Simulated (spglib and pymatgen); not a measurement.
Simulated powder pattern, Fe Kα, λ = 1.93735 Å (kinematic, ideal powder, no thermal factors, no anomalous dispersion; the 14 strongest lines at most, above 1 %, up to 2θ = 90°):

| 2θ (°) | I/Imax (%) |
|---|---|
| 15.83 | 1.5 |
| 37.08 | 2.0 |
| 40.55 | 14 |
| 45.84 | 38 |
| 48.79 | 100 |
| 53.45 | 26 |
| 56.97 | 9.3 |
| 63.65 | 6.0 |
| 69.18 | 5.4 |
| 75.27 | 3.6 |
| 81.19 | 7.7 |
| 84.83 | 40 |
| 87.01 | 9.3 |
| 87.74 | 1.7 |

Task: To which candidate does the pattern belong?
A) Zr4(AlC2)3, P6₃/mmc (No. 194), a = b = 3.3473 Å, c = 33.0370 Å, α = β = 90.00°, γ = 120.00°
B) Zr5Sb3C, P6₃/mcm (No. 193), a = b = 8.4012 Å, c = 5.8771 Å, α = β = 90.00°, γ = 120.00°
C) Zr3Zn3C, Fd-3m, origin choice 1 (No. 227), a = b = c = 12.1856 Å, α = β = γ = 90.00°
D) Zr5Al3C, P6₃/mcm (No. 193), a = b = 8.3385 Å, c = 5.6245 Å, α = β = 90.00°, γ = 120.00°

Result: C, Zr3Zn3C, Fd-3m, origin choice 1 (No. 227), a = b = c = 12.1856 Å, α = β = γ = 90.00°

Other candidates: Zr5Sb3C, DFT-relaxed, Materials Project mp-1105738; Zr5Al3C, DFT-relaxed, Materials Project mp-972176; Zr4(AlC2)3, DFT-relaxed, Materials Project mp-569326.

Coordinates from mp-703492 of the Materials Project (computed, not measured). (spglib and pymatgen; tolerance 0.01 Å.)
